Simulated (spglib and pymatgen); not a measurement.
Space group C2/m (No. 12); a = 13.358 Å, b = 3.809 Å, c = 7.644 Å, α = γ = 90.00°, β = 106.57°

| atom | site | symmetry | x | y | z |
|---|---|---|---|---|---|
| Pm | 4i | m | 0.1513 | 0.0000 | 0.5696 |
| Pm | 4i | m | 0.1602 | 0.0000 | 0.0862 |
| Mg | 4i | m | 0.4954 | 0.0000 | 0.2363 |

**Question.** Which reflections appear in the electron diffraction pattern down [101]?

**Answer.** one of each Friedel pair, out to 0.82 1/Å (kinematic intensities, thin crystal, no double diffraction; above 0.5 % of the strongest):

```tsv
hkl	g (1/Å)	d (Å)	I (%)
2 0 -2	0.273	3.662	35
3 1 -3	0.487	2.055	0.8
3 -1 -3	0.487	2.055	0.8
020	0.525	1.905	100
4 0 -4	0.546	1.831	4.5
2 2 -2	0.592	1.690	12
2 -2 -2	0.592	1.690	12
4 2 -4	0.758	1.320	2.4
4 -2 -4	0.758	1.320	2.4
6 0 -6	0.819	1.221	37
```

The structure is the DFT-relaxed one (GGA, GGA+U or r2SCAN) of Materials Project entry mp-1186484. (spglib and pymatgen; tolerance 0.01 Å.)
